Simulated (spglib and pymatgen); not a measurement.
Space group R-3m, hexagonal axes (No. 166); a = b = 5.3064 Å, c = 12.7424 Å, α = β = 90.00°, γ = 120.00°

```json
[
 {"atom": "Zr", "site": "6c", "symmetry": "3m", "x": "0.0000", "y": "0.0000", "z": "0.3755"},
 {"atom": "Al", "site": "9d", "symmetry": ".2/m", "x": "0.5000", "y": "0.5000", "z": "0.5000"},
 {"atom": "Zn", "site": "3a", "symmetry": "-3m", "x": "0.0000", "y": "0.0000", "z": "0.0000"}
]
```

Problem. Expand the sites to the full conventional cell.

Solution. 18 atoms, in fractional coordinates:

```json
[
 {"atom": "Zr", "x": "0.0000", "y": "0.0000", "z": "0.3755"},
 {"atom": "Zr", "x": "0.0000", "y": "0.0000", "z": "0.6245"},
 {"atom": "Zr", "x": "0.3333", "y": "0.6667", "z": "0.0422"},
 {"atom": "Zr", "x": "0.3333", "y": "0.6667", "z": "0.2912"},
 {"atom": "Zr", "x": "0.6667", "y": "0.3333", "z": "0.7088"},
 {"atom": "Zr", "x": "0.6667", "y": "0.3333", "z": "0.9578"},
 {"atom": "Al", "x": "0.0000", "y": "0.5000", "z": "0.5000"},
 {"atom": "Al", "x": "0.1667", "y": "0.3333", "z": "0.8333"},
 {"atom": "Al", "x": "0.1667", "y": "0.8333", "z": "0.8333"},
 {"atom": "Al", "x": "0.3333", "y": "0.1667", "z": "0.1667"},
 {"atom": "Al", "x": "0.5000", "y": "0.0000", "z": "0.5000"},
 {"atom": "Al", "x": "0.5000", "y": "0.5000", "z": "0.5000"},
 {"atom": "Al", "x": "0.6667", "y": "0.8333", "z": "0.8333"},
 {"atom": "Al", "x": "0.8333", "y": "0.1667", "z": "0.1667"},
 {"atom": "Al", "x": "0.8333", "y": "0.6667", "z": "0.1667"},
 {"atom": "Zn", "x": "0.0000", "y": "0.0000", "z": "0.0000"},
 {"atom": "Zn", "x": "0.3333", "y": "0.6667", "z": "0.6667"},
 {"atom": "Zn", "x": "0.6667", "y": "0.3333", "z": "0.3333"}
]
```

Structure: Materials Project mp-1215442, relaxed with DFT. By spglib and pymatgen, symprec 0.01 Å.
